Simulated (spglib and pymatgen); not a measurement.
Simulated powder pattern, Fe Kα, λ = 1.93735 Å (kinematic, ideal powder, no thermal factors, no anomalous dispersion; the 14 strongest lines at most, above 1 %, up to 2θ = 90°):

```
2θ (°)  I/Imax (%)
------  ----------
23.11          5.5
29.19           30
44.56           33
45.10          100
47.23           16
55.10           39
62.28          3.8
63.57          7.8
66.94          8.1
73.46           16
75.45           17
81.70           13
86.33           20
89.01          1.7
```

Question: To which candidate does the pattern belong?
A) Sm(SiRu)2, I4/mmm (No. 139), a = b = 4.1889 Å, c = 9.6731 Å, α = β = γ = 90.00°
B) SmZnSi, P-6m2 (No. 187), a = b = 4.1241 Å, c = 4.1859 Å, α = β = 90.00°, γ = 120.00°
C) Sm(SiAu)2, I4/mmm (No. 139), a = b = 4.2945 Å, c = 10.1541 Å, α = β = γ = 90.00°
D) Sm(CoSi)2, I4/mmm (No. 139), a = b = 3.8931 Å, c = 9.8465 Å, α = β = γ = 90.00°

Answer: A, Sm(SiRu)2, I4/mmm (No. 139), a = b = 4.1889 Å, c = 9.6731 Å, α = β = γ = 90.00°

Other candidates: SmZnSi, DFT-relaxed, Materials Project mp-1218957; Sm(CoSi)2, DFT-relaxed, Materials Project mp-15968; Sm(SiAu)2, DFT-relaxed, Materials Project mp-13466.

Structure: Materials Project mp-4072, relaxed with DFT. Worked out with spglib and pymatgen to 0.01 Å.
